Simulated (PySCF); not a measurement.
Gas-phase reaction: GeO + 4 GeCl₄ ⇌ 5 GeCl₃ + ClO

Energies from PySCF (xtb for GFN2), thermal terms from the rigid-rotor harmonic-oscillator model, ideal gas at 1 bar. † marks an energy on the PBE0/def2-TZVP geometry and frequencies; other levels use their own. Open shells (unrestricted): GeCl₃ (multiplicity 2), ClO (multiplicity 2); the rest are closed-shell singlets. GFN2 has no spin-polarisation term. Spin-orbit splitting is ignored; it lowers the true energy and changes the entropy of ClO. Ge: all electrons, no relativistic terms. GeCl₃: computed as isolated molecules; such fragments, hydroxides, amides, oligomers or adducts are transient or little studied in the gas.

GFN2-xTB gives ΔH°(298 K) = 748 kJ.

**Question.** What do ωB97X-V/def2-TZVP†, PBE0/def2-TZVP, PBE/def2-TZVP† give?

**Answer.** ωB97X-V/def2-TZVP†: 922 kJ; PBE0/def2-TZVP: 826 kJ; PBE/def2-TZVP†: 782 kJ. For scale, ΔH°(298 K) is 748 kJ at this level, 901 kJ at ωB97M-V/def2-TZVP†, and runs from 738 to 922 kJ over the 14 levels computed († marks an energy on the PBE0/def2-TZVP geometry).
